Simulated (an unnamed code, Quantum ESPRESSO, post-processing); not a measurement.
# Ti2NOF MXene, 1 layer in an electric field, part 5 of 6

Aim: how Ti2NOF MXene, 1 layer screens a field along its normal, and what the field does to its bands.

Quantum ESPRESSO 7.5; plane-wave DFT, PBEsol, GBRV ultrasoft pseudopotentials; geometry and cross-check by the unnamed code with PAW datasets.

So far. Step 11 (Ground state: field 0.3 V/Å): The dipole goes from -0.0639 to 0.0044 e Å, 0.2278 e Å per V/Å. Step 12 (Electrostatic potential): The slope in the vacuum is 0.300 eV/Å for an applied 0.30 V/Å, as it should be.

## Step 13: Band structure: field 0.3 V/Å

File f3.bands.in:

```
&control
  prefix = 'f3.bands'
  outdir = './out'
  pseudo_dir = './pseudo'
  calculation = 'bands'
  tefield = .true.
  dipfield = .true.
/
&system
  ibrav = 0
  nat = 5
  ntyp = 4
  ecutwfc = 40
  ecutrho = 200
  occupations = 'smearing'
  smearing = 'fd'
  degauss = 0.004
  edir = 3
  emaxpos = 0.97
  eopreg = 0.04
  eamp = 0.00583407
  nbnd = 27
/
&electrons
  conv_thr = 1e-07
  mixing_beta = 0.4
  electron_maxstep = 120
  mixing_mode = 'local-TF'
/
ATOMIC_SPECIES
  F   18.9984  f_pbesol_v1.4.uspp.F.UPF
  Ti  47.8670  ti_pbesol_v1.4.uspp.F.UPF
  N   14.0070  n_pbesol_v1.2.uspp.F.UPF
  O   15.9990  o_pbesol_v1.2.uspp.F.UPF
CELL_PARAMETERS angstrom
  3.00285957785553 -0.00000000000000 -0.00000000000000
  -1.50142978892776 2.60055267842030 0.00000000000000
  -0.00000000000000 -0.00000000000000 21.54411380250000
ATOMIC_POSITIONS crystal
  F   0.333333333333 0.666666666667 0.386786785172
  Ti  0.666666666667 0.333333333333 0.445737268645
  N   0.000000000000 0.000000000000 0.497940031310
  Ti  0.333333333333 0.666666666667 0.556866886110
  O   0.666666666667 0.333333333333 0.600712570563
K_POINTS crystal_b
4
  0.0000000000 0.0000000000 0.0000000000 14
  0.5000000000 0.0000000000 0.0000000000 14
  0.3333333333 0.3333333333 0.0000000000 14
  0.0000000000 0.0000000000 0.0000000000 1
```

Run with:

```
> cp -r out/f3.save out/f3.bands.save
> cp out/f3.xml out/f3.bands.xml
> OMP_NUM_THREADS=1 mpirun -n 4 pw.x -nk 4 -in f3.bands.in > f3.bands.out
```

Numbers of over 12 decimals in the logs are rounded to 6 here.

What it wrote:

```text
[banner, memory and clock lines left out]
Program PWSCF v.7.5 starts
[citation notice left out]

[...]
bravais-lattice index     =            0
     lattice parameter (alat)  =       5.6746  a.u.
     unit-cell volume          =    1135.3399 (a.u.)^3
     number of atoms/cell      =            5
     number of atomic types    =            4
     number of electrons       =        42.00
     number of Kohn-Sham states=           27
     kinetic-energy cutoff     =      40.0000  Ry
     charge density cutoff     =     200.0000  Ry
     Exchange-correlation= SLA  PW   PSX  PSC
                           (   1   4  10   8   0   0   0)

[...]
PseudoPot. # 1 for F  read from file:
     ./pseudo/f_pbesol_v1.4.uspp.F.UPF
     Pseudo is Ultrasoft, Zval =  7.0
     Generated by new atomic code, or converted to UPF format
     Using radial grid of  799 points,  4 beta functions with:
                l(1) =   0
                l(2) =   0
                l(3) =   1
                l(4) =   1
     Q(r) pseudized with  8 coefficients,  rinner =    0.950   0.950   0.950

     PseudoPot. # 2 for Ti read from file:
     ./pseudo/ti_pbesol_v1.4.uspp.F.UPF
     Pseudo is Ultrasoft + core correction, Zval = 12.0
     Generated by new atomic code, or converted to UPF format
     Using radial grid of  851 points,  6 beta functions with:
                l(1) =   0
                l(2) =   0
                l(3) =   1
                l(4) =   1
                l(5) =   2
                l(6) =   2
     Q(r) pseudized with  6 coefficients,  rinner =    1.000   1.000   1.000
                                                       1.000   1.000

     PseudoPot. # 3 for N  read from file:
     ./pseudo/n_pbesol_v1.2.uspp.F.UPF
     Pseudo is Ultrasoft + core correction, Zval =  5.0
     Generated by new atomic code, or converted to UPF format
     Using radial grid of  729 points,  4 beta functions with:
                l(1) =   0
                l(2) =   0
                l(3) =   1
                l(4) =   1
     Q(r) pseudized with  8 coefficients,  rinner =    0.900   0.900   0.900

     PseudoPot. # 4 for O  read from file:
     ./pseudo/o_pbesol_v1.2.uspp.F.UPF
     Pseudo is Ultrasoft + core correction, Zval =  6.0
     Generated by new atomic code, or converted to UPF format
     Using radial grid of  737 points,  5 beta functions with:
                l(1) =   0
                l(2) =   0
                l(3) =   1
                l(4) =   1
                l(5) =   2
     Q(r) pseudized with  8 coefficients,  rinner =    0.900   0.900   0.900
                                                       0.900   0.900

     atomic species   valence    mass     pseudopotential
     F                 7.00    18.99840     F ( 1.00)
     Ti               12.00    47.86700     Ti( 1.00)
     N                 5.00    14.00700     N ( 1.00)
     O                 6.00    15.99900     O ( 1.00)

     No symmetry found

[...]
number of k points=    43  Fermi-Dirac smearing, width (Ry)=  0.0040
[...]
Dense  grid:    54177 G-vectors     FFT dimensions: (  25,  25, 192)

     Smooth grid:    38863 G-vectors     FFT dimensions: (  24,  24, 180)

     Check: negative core charge=   -0.000002

     The potential is recalculated from file :
     ./out/f3.bands.save/charge-density

     negative rho (up, down):  4.249E-03 0.000E+00

     Adding external electric field

     Computed dipole along edir(3) :
        Dipole                0.0083 Ry au,          0.0212 Debye
        Dipole field          0.0001 Ry au,

        E field amplitude [Ha a.u.]:  5.8341E-03
        Potential amp.        0.4488 Ry
        Total length         39.0840 bohr

     Starting wfcs are   32 randomized atomic wfcs

     Band Structure Calculation
     Davidson diagonalization with overlap

     ethr =  2.38E-10,  avg # of iterations = 34.1

     End of band structure calculation

          k = 0.0000 0.0000 0.0000 (  4869 PWs)   bands (ev):

   -57.3939 -57.2971 -33.9999 -33.6391 -33.5296 -33.5296 -33.4829 -33.4829
   -25.1813 -18.4752 -15.4552  -7.6183  -6.5467  -6.5467  -5.7007  -4.9567
    -4.9567  -3.2676  -2.9519  -2.9519   0.2945   0.2945   0.7925   1.5170
     1.5170   2.2645   2.6150

          k = 0.0357 0.0206 0.0000 (  4839 PWs)   bands (ev):

   -57.3929 -57.2964 -33.9975 -33.6410 -33.5343 -33.5314 -33.4895 -33.4837
   -25.1783 -18.4652 -15.4517  -7.6077  -6.5712  -6.5461  -5.6837  -4.9796
    -4.9493  -3.2971  -2.9708  -2.9571   0.2746   0.3133   0.7983   1.5124
     1.5314   2.2763   2.6026

[...]
```

Numbers from this step:

* valence top, on the run's zero: 0.7167 eV
* conduction bottom, on the run's zero: 0.2621 eV

Band numbers count within the set of bands kept for display. Electronic bands along the path, in eV, zero at the Fermi level; # counts the bands kept:

```csv
point,#7,#8,#9,#10,#11,#12,#13,#14
Γ,-3.61,-3.30,-3.30,-0.05,-0.05,0.45,1.17,1.17
halfway,-4.70,-3.80,-3.37,-0.68,0.69,0.71,1.31,1.63
M,-4.51,-4.01,-3.80,-0.99,1.15,1.69,1.87,2.07
halfway,-4.98,-4.06,-3.57,-0.53,1.17,1.22,1.67,1.94
K,-5.16,-4.02,-3.59,0.37,0.60,0.94,1.53,1.79
halfway,-4.95,-3.96,-3.35,-0.24,-0.08,1.33,1.52,1.60
Γ,-3.61,-3.30,-3.30,-0.05,-0.05,0.45,1.17,1.17
```

By band count these two levels touch or overlap: there is no gap, and they are no band edges.

Upper empty bands that drop with the field can be states of the vacuum, held by the sawtooth; they depend on the cell's width.

## Step 14: Density by pp.x

The density shows how far the electrons spill into the vacuum.

File f0.rho.in:

```
&inputpp
  prefix = 'f0'
  outdir = './out'
  filplot = 'f0.rho.dat'
  plot_num = 0
/
```

Run with:

```
> OMP_NUM_THREADS=1 mpirun -n 4 pp.x -in f0.rho.in > f0.rho.out
```

What it wrote:

```text
[banner, memory and clock lines left out]
Program POST-PROC v.7.5 starts

          URL

     ./out/f0.save/

     IMPORTANT: XC functional enforced from input :
     Exchange-correlation= PBESOL
                           (   1   4  10   8   0   0   0)
     Any further DFT definition will be discarded
     Please, verify this is what you really want

     Check: negative core charge=   -0.000002

     negative rho (up, down):  4.240E-03 0.000E+00

     Adding external electric field

     Computed dipole along edir(3) :
        Dipole               -0.1208 Ry au,         -0.3070 Debye
        Dipole field         -0.0013 Ry au,

        Potential amp.        0.1045 Ry
        Total length         39.0840 bohr

     Calling punch_plot, plot_num =   0
     Writing data to file  f0.rho.dat
     Message from routine chdens:
     namelist plot not found or invalid, exiting
```

Read from the output:

* electrons by integration: 42.00 e

The valence density, planar mean oscillates, so the rows of the table below give means over windows of 1 Å about each position, cut where the curve ends. Its maxima inside the range that stand out by 2 % of the span (Å: e/Å³): 8.3: 1.17, 9.6: 1.38, 10.7: 0.768, 12.1: 1.41. Its minima: 8.9: 0.517, 10.3: 0.696, 11.2: 0.559.

Mean over planes. Table of valence density, planar mean by z; means over each step:

```csv
z (Å),"valence density, planar mean (e/Å³)"
5,9.0e-6
6,3.4e-4
7,0.0192
8,0.651
9,0.851
10,1.05
11,0.684
12,1.24
13,0.803
14,0.0780
15,0.00177
16,5.0e-5
```

Valence density in the ca plane at fractional y = 0.333, with atoms of Ti and O within 0.2 Å of it. It is the smooth field of the valence electrons, not physical close to the nuclei.

Ten steps, logarithmic in the rise over the least value, from '0' (0.0 e/Å³) to '9' (7.3 e/Å³), each cell a mean:
```
00000000000000000001224675433234565310000000
00000000000000000000137998532235897420000000
00000000000000000000138999532236998520000000
00000000000000000001136998432235787410000000
00000000000000000001233554433334554210000000
00000000000000000012333333444444332100000000
00000000000000000013443233444444321000000000
00000000000000000012333333444344332100000000
```
Columns run along c (16.0 Å, from fractional 0.04 to 0.79 of the cell), rows up along a (3.0 Å). Atoms in or near the plane, at fractional coordinates: Ti at (0.45, 0.67), O at (0.60, 0.67).

The density integrates to 42.000 electrons, as the 42 of the input ask.

## Step 15: Valence density

File f2.rho.in:

```
&inputpp
  prefix = 'f2'
  outdir = './out'
  filplot = 'f2.rho.dat'
  plot_num = 0
/
```

Run with:

```
> OMP_NUM_THREADS=1 mpirun -n 4 pp.x -in f2.rho.in > f2.rho.out
```

## Step 16: Charge moved by a field of 0.2 V/Å

Read from the output:

```
largest charge moved across a plane : 0.001122 e/Å²
dipole step                         : -1.056 eV
```

The planar mean oscillates, so the rows of the table below give means over windows of 0.5 Å about each position, cut where the curve ends. Its maxima inside the range that stand out by 2 % of the span (Å: e/Å³): 7.74: 7.0e-4, 8.42: 4.4e-4, 9.54: 4.3e-4, 11.89: 1.6e-5, 13.02: -3.3e-4. Its minima: 8.19: 2.5e-4, 8.86: 3.8e-5, 11.33: -1.2e-4, 12.79: -3.9e-4, 13.58: -7.8e-4.

Table of planar mean by z; means over each step:

```csv
z (Å),planar mean (e/Å³)
3.5,3.4e-8
4.0,1.0e-7
4.5,3.4e-7
5.0,1.2e-6
5.5,4.4e-6
6.0,1.7e-5
6.5,6.3e-5
7.0,2.2e-4
7.5,5.5e-4
8.0,4.7e-4
8.5,3.3e-4
9.0,8.2e-5
9.5,3.2e-4
10.0,1.6e-4
10.5,3.3e-5
11.0,-5.6e-5
11.5,-8.6e-5
12.0,-2.2e-5
12.5,-2.0e-4
13.0,-3.9e-4
13.5,-7.1e-4
14.0,-5.1e-4
14.5,-1.9e-4
15.0,-5.8e-5
15.5,-1.6e-5
16.0,-4.1e-6
16.5,-1.1e-6
17.0,-2.7e-7
17.5,-6.9e-8
```

Table of running integral, electrons below z by z:

z (Å), running integral, electrons below z (e/Å²) and a bar:
```
      4.0    0.00000 
      4.5    0.00000 
      5.0    0.00000 
      5.5    0.00000 
      6.0    0.00001 
      6.5    0.00003 #
      7.0    0.00009 ###
      7.5    0.00030 ########
      8.0    0.00060 ################
      8.5    0.00078 #####################
      9.0    0.00084 #######################
      9.5    0.00096 ##########################
     10.0    0.00108 #############################
     10.5    0.00112 ##############################
     11.0    0.00111 ##############################
     11.5    0.00106 ############################
     12.0    0.00105 ############################
     12.5    0.00100 ###########################
     13.0    0.00083 ######################
     13.5    0.00053 ##############
     14.0    0.00021 ######
     14.5    0.00006 ##
     15.0    0.00002 
     15.5    0.00000 
     16.0    0.00000 
     16.5    0.00000 
     17.0    0.00000
```

## Step 17: Polarisability from the dipole between 0 and 0.1 V/A

Numbers from this step:

| Item | Value |
| --- | --- |
| change of slope in the vacuum | 0.10000 eV/Å |
| polarisability a cell | 3.286 Å³ |
| sheet polarisability 4πα/A | 5.287 Å |

The change of the potential energy, second field less first by z:

```csv
z (Å),"change of the potential energy, second field less first (eV)"
0,-0.412
1,-0.718
2,-0.618
3,-0.518
4,-0.418
5,-0.318
6,-0.218
7,-0.121
8,-0.0471
9,-0.0141
10,3.2e-4
11,-3.0e-4
12,0.00248
13,0.0132
14,0.0622
15,0.154
16,0.253
17,0.353
18,0.453
19,0.553
20,0.653
21,0.560
```

## Step 18: Dipole against field

Table of dipole along the normal, dipole moment by applied field:

```csv
applied field (V/Å),"dipole along the normal, dipole moment (e·Å)"
0.000,-0.0639
0.100,-0.0411
0.200,-0.0183
0.300,0.00441
```

## Step 19: Cross-check with the unnamed code: field 0.1 V/Å

A second code with its own PAW datasets, on the same atoms.

Level of this step: plane-wave DFT, PBE, unnamed-code PAW (unnamed code).

File input.yaml:

```yaml
crystal:
  lattice:
    - [3.0028595779, 0.0, 0.0]
    - [-1.5014297889, 2.6005526784, 0.0]
    - [0.0, 0.0, 21.5441138025]
  atoms:
    - { symbol: F, position: [0.3333333333, 0.6666666667, 0.3867867852] }
    - { symbol: Ti, position: [0.6666666667, 0.3333333333, 0.4457372686] }
    - { symbol: "N", position: [0.0, 0.0, 0.4979400313] }
    - { symbol: Ti, position: [0.3333333333, 0.6666666667, 0.5568668861] }
    - { symbol: O, position: [0.6666666667, 0.3333333333, 0.6007125706] }
kpoints:
  mp_grid: { grid: [12, 12, 1] }
hamiltonian:
  xc: pbe
scf:
  occupations: { method: fermi_dirac, width: 0.054 }
  convergence: { dr2_threshold: 1.0e-09 }
efield:
  axis: 3
  dipole_correction: true
  ramp_position: 0.97
  ramp_width: 0.04
  amplitude: 0.1
output:
  write_potential: true
  write_density: true
  volumetric_format: npy
```

Run with:

```
> dft run input.yaml --threads 4 --pin off --max-ram 8192MiB --backend cpu --events-out ev --progress --plain --runs-dir out
```

What it wrote:

```text
[...]
Crystal: 5 atoms, lattice volume = 168.240 Å³
Basis set: ecut = 420 eV, 3205 PW (Γ)
Bands: 26, of which v1, the nominal top of the filled ones, is band 21 counted from 1 (20 counted from 0)
Symmetry: 6 space group operations
[...]
k-points: 19 of 144 (time reversal used)
[...]
SCF iter   1: F=—  HF=-6771.411586 eV  |F-HF|=—  |Δ(HF+E_count)|=         —  Δρ=1.03e-1  dr2=2.35e1  ethr=3.10e-3  p=0.028 e·Å  D=2.97e-2 V/Å  ΔV_dip=-0.64 eV  dr2_dipole=7.25e-1  V_vac-E_F(+/−)=8.09/6.78 eV  ⟨swp⟩=7.4  Hψ=2504  notcnv=0
[...]
SCF iter  13: F=-6765.986503 eV  HF=-6765.986503 eV  |F-HF|=5.82e-11  |Δ(HF+E_count)|=  9.83e-10  Δρ=1.24e-7  dr2=1.89e-11  ethr=2.38e-12  p=-0.041 e·Å  D=-4.45e-2 V/Å  ΔV_dip=0.96 eV  dr2_dipole=1.78e-13  V_vac-E_F(+/−)=6.67/3.77 eV  ⟨swp⟩=2.0  Hψ=936  notcnv=0
SCF 1 converged in 13 iterations: F = -6765.986503 eV  dr2 = 1.89e-11
[...]
SCF converged after 13 iterations
Free energy (F): -6765.986503 eV
[...]
Internal energy: -6765.963445 eV  (E = F + TS)
E sigma→0 (E₀):  -6765.974974 eV
Entropy (-TS):   -0.023058 eV (-4.612 meV/atom)
Fermi energy:    0.407216 eV
Dipole field:    D = -0.044455 V/Å  (p = -0.041332 e·Å, saw-weighted, corrected)
Work function:   not extracted (applied field tilts the vacuum); planar V_es + V_field profile in the machine report
[...]
--- Band table (eV; the first three rows and the last of 19) ---
  k-point 0: bands = [... 17 lower, -3.2336, -2.9116, -2.9116, 0.3538, 0.3538, 0.8478, 1.5546, 1.5546, ... 1 higher]
  k-point 1: bands = [... 17 lower, -3.4277, -3.0077, -2.9028, 0.2554, 0.4518, 0.8629, 1.5522, 1.6288, ... 1 higher]
  k-point 2: bands = [... 17 lower, -3.9609, -3.2218, -2.8559, 0.0093, 0.7172, 0.8974, 1.6215, 1.8059, ... 1 higher]
  k-point 18: bands = [... 17 lower, -4.7650, -3.6398, -3.2342, 0.7777, 0.9981, 1.3304, 1.9139, 2.1705, ... 1 higher]
```

Elapsed: 3.7 s, on 4 threads; peak memory 0.46 GiB; 13 s of CPU time.

Read from the output:

| Property | Result |
| --- | --- |
| free energy | -6765.9865 eV |
| energy at zero smearing | -6765.9750 eV |
| smearing term TS | 0.02306 eV |
| Fermi energy | 0.4072 eV |
| dipole along the normal | -0.04133 e·Å |

At 0.1 V/Å the unnamed code's dipole is -0.0413 e Å against -0.0411 from pw.x, under another functional.

## Step 20: The same in the unnamed code: field -0.1 V/Å

input.yaml is the input of step 19 with these lines changed:

```diff
@@ -23,3 +23,3 @@
   ramp_width: 0.04
-  amplitude: 0.1
+  amplitude: -0.1
 output:
```

What it wrote:

```text
[...]
Crystal: 5 atoms, lattice volume = 168.240 Å³
Basis set: ecut = 420 eV, 3205 PW (Γ)
Bands: 26, of which v1, the nominal top of the filled ones, is band 21 counted from 1 (20 counted from 0)
Symmetry: 6 space group operations
[...]
k-points: 19 of 144 (time reversal used)
[...]
k-point 0: bands = [... 17 lower, -3.2904, -2.9579, -2.9579, 0.3116, 0.3116, 0.8062, 1.5120, 1.5120, ... 1 higher]
  k-point 1: bands = [... 17 lower, -3.4797, -3.0549, -2.9551, 0.2142, 0.4103, 0.8207, 1.5113, 1.5861, ... 1 higher]
  k-point 2: bands = [... 17 lower, -4.0135, -3.2714, -2.9123, -0.0323, 0.6764, 0.8588, 1.5809, 1.7635, ... 1 higher]
  k-point 18: bands = [... 17 lower, -4.8082, -3.7074, -3.3050, 0.7409, 0.9579, 1.2920, 1.8695, 2.1289, ... 1 higher]
[key lines of the parts left out:]
SCF converged after 12 iterations
Free energy (F): -6765.999323 eV
Fermi energy:    0.367126 eV
Dipole field:    D = -0.093420 V/Å  (p = -0.086858 e·Å, saw-weighted, corrected)
```

The job ended after 3.1 s (4 threads; peak memory 0.46 GiB; 12 s of CPU time).

Numbers from this step:

```
free energy             : -6765.9993 eV
energy at zero smearing : -6765.9878 eV
smearing term TS        : 0.02309 eV
Fermi energy            : 0.3671 eV
dipole along the normal : -0.08686 e·Å
```

## Step 21: Dipole against field, the unnamed code

Dipole along the normal, dipole moment against applied field:

```csv
applied field (V/Å),"dipole along the normal, dipole moment (e·Å)"
-0.1000,-0.0869
0.0000,-0.0641
0.1000,-0.0413
```

(Part 5 of 6 ends here.)

[Logs are printed without paths, hosts, clocks, repeated set-up lines and the standing remarks that a program may print on its own settings, such as how far it seeks lower states.]

[Hosts, paths, dates, database ids (printed as entryN), source tags and the programs' standing remarks are cut or masked in the printed files.]

[Maps of the electrostatic potential energy from the unnamed code leave out the sawtooth potential of an applied field or a dipole correction, so their vacuum need not be flat; planar profiles and work functions include it.]
